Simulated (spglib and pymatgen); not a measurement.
# GdGa2: a form to analyse

Space group P6/mmm (No. 191); a = b = 4.198 Å, c = 4.180 Å, α = β = 90.00°, γ = 120.00°

```tsv
atom	site	symmetry	x	y	z
Gd	1a	6/mmm	0.0000	0.0000	0.0000
Ga	2d	-6m2	0.3333	0.6667	0.5000
```

Task: List the spots of the zero-order Laue zone for the beam along [101].

Result: one of each Friedel pair, out to 0.87 1/Å (kinematic intensities, thin crystal, no double diffraction; above 0.5 % of the strongest):

```tsv
hkl	g (1/Å)	d (Å)	I (%)
010	0.275	3.636	15
1 0 -1	0.365	2.743	100
1 -1 -1	0.365	2.743	100
020	0.550	1.818	4.7
2 -1 -2	0.675	1.481	61
2 0 -2	0.729	1.372	2.7
2 -2 -2	0.729	1.372	2.7
1 2 -1	0.766	1.305	26
1 -3 -1	0.766	1.305	26
030	0.825	1.212	40
2 1 -2	0.871	1.148	1.7
2 -3 -2	0.871	1.148	1.7
```

Structure: Materials Project mp-19773, relaxed with DFT. (spglib and pymatgen; tolerance 0.01 Å.)
